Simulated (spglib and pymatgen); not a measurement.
Here is the system:

```
Dy3GaCoS7
1.0
    9.54081     0.00000     0.00000
   -4.77041     8.26258     0.00000
    0.00000     0.00000     6.13364
Dy Ga Co S
6 2 2 14
Direct
  0.37329   0.21883   0.32437
  0.15446   0.37329   0.82437
  0.78117   0.15446   0.32437
  0.62671   0.78117   0.82437
  0.84554   0.62671   0.32437
  0.21883   0.84554   0.82437
  0.33333   0.66667   0.39611
  0.66667   0.33333   0.89611
  0.00000   0.00000   0.99037
  0.00000   0.00000   0.49037
  0.51880   0.08571   0.05383
  0.43309   0.51880   0.55383
  0.91429   0.43309   0.05383
  0.48120   0.91429   0.55383
  0.56691   0.48120   0.05383
  0.08571   0.56691   0.55383
  0.33333   0.66667   0.02928
  0.66667   0.33333   0.52928
  0.09556   0.22360   0.23389
  0.87196   0.09556   0.73389
  0.77640   0.87196   0.23389
  0.90444   0.77640   0.73389
  0.12804   0.90444   0.23389
  0.22360   0.12804   0.73389
```

**Question.** What is the symmetry of this crystal? Give space group, standard cell and sites.

**Answer.** Hexagonal, point group 6, Pearson symbol hP24; the primitive cell holds 24 atoms. Sites, in one of the equivalent choices of origin:

Space group P6₃ (No. 173); a = b = 9.541 Å, c = 6.134 Å, α = β = 90.00°, γ = 120.00°

```csv
atom,site,symmetry,x,y,z
Dy,6c,1,0.3733,0.2188,0.3244
Ga,2b,3..,0.3333,0.6667,0.3961
Co,2a,3..,0.0000,0.0000,0.4904
S,6c,1,0.5188,0.0857,0.0538
S,2b,3..,0.3333,0.6667,0.0293
S,6c,1,0.0956,0.2236,0.2339
```

The structure is the DFT-relaxed one (GGA, GGA+U or r2SCAN) of Materials Project entry mp-1192256. Analysis: spglib and pymatgen, 0.01 Å.
